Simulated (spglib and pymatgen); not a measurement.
Space group Pmmn, origin choice 1 (No. 59); a = 3.384 Å, b = 4.057 Å, c = 8.250 Å, α = 90.00°, β = 90.00°, γ = 90.00°

```tsv
atom	site	symmetry	x	y	z
Ti	2b	mm2	0.5000	0.0000	0.0739
Br	2a	mm2	0.0000	0.0000	0.3120
O	2a	mm2	0.0000	0.0000	0.9367
```

In the conventional cell, repeated periodically, the O atom at (0.0000, 0.0000, 0.9367) of the first cell is removed; no atom relaxes.

Question: Which space group has the crystal after this change?

Answer: Orthorhombic, point group mm2 (order 4, from 8), Pearson symbol oP5. Sites in one of the equivalent settings:

Space group Pmm2 (No. 25); a = 3.3837 Å, b = 4.0572 Å, c = 8.2504 Å, α = β = γ = 90.00°

```csv
atom,site,symmetry,x,y,z
Ti,1b,mm2,0.0000,0.5000,0.9261
Ti,1c,mm2,0.5000,0.0000,0.0739
Br,1d,mm2,0.5000,0.5000,0.6880
Br,1a,mm2,0.0000,0.0000,0.3120
O,1d,mm2,0.5000,0.5000,0.0633
```

The structure is the DFT-relaxed one (GGA, GGA+U or r2SCAN) of Materials Project entry mp-23002. (spglib and pymatgen; tolerance 0.01 Å.)
